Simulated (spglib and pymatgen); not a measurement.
Simulated powder pattern, Cu Kα, λ = 1.54184 Å (kinematic, ideal powder, no thermal factors, no anomalous dispersion; the 14 strongest lines at most, above 1 %, up to 2θ = 90°):

| 2θ (°) | I/Imax (%) |
|---|---|
| 16.50 | 25 |
| 28.73 | 100 |
| 28.88 | 50 |
| 29.17 | 52 |
| 33.35 | 20 |
| 33.53 | 38 |
| 47.77 | 18 |
| 47.83 | 36 |
| 48.20 | 30 |
| 48.52 | 15 |
| 56.79 | 15 |
| 56.81 | 14 |
| 56.95 | 14 |
| 57.54 | 14 |

Pick the candidate that matches the pattern.
(A) CaPrAl3O7, Cmm2 (No. 35), a = 10.9768 Å, b = 11.1858 Å, c = 5.1839 Å, α = β = γ = 90.00°
(B) Pr3Mn2Sb3O14, R-3m, hexagonal axes (No. 166), a = b = 7.6145 Å, c = 17.8923 Å, α = β = 90.00°, γ = 120.00°
(C) Ca3Pr2Sb3O14, C2/m (No. 12), a = 13.0445 Å, b = 7.6162 Å, c = 7.5055 Å, α = γ = 90.00°, β = 124.53°
(D) CaPrMn2O6, Pmn2₁ (No. 31), a = 7.7214 Å, b = 5.5001 Å, c = 5.4538 Å, α = β = γ = 90.00°

C, Ca3Pr2Sb3O14, C2/m (No. 12), a = 13.0445 Å, b = 7.6162 Å, c = 7.5055 Å, α = γ = 90.00°, β = 124.53°

Other candidates: CaPrAl3O7, DFT-relaxed, Materials Project mp-1227113; CaPrMn2O6, DFT-relaxed, Materials Project mp-40630; Pr3Mn2Sb3O14, DFT-relaxed, Materials Project mp-1192218.

Coordinates from mp-1214039 of the Materials Project (computed, not measured). (spglib and pymatgen; tolerance 0.01 Å.)
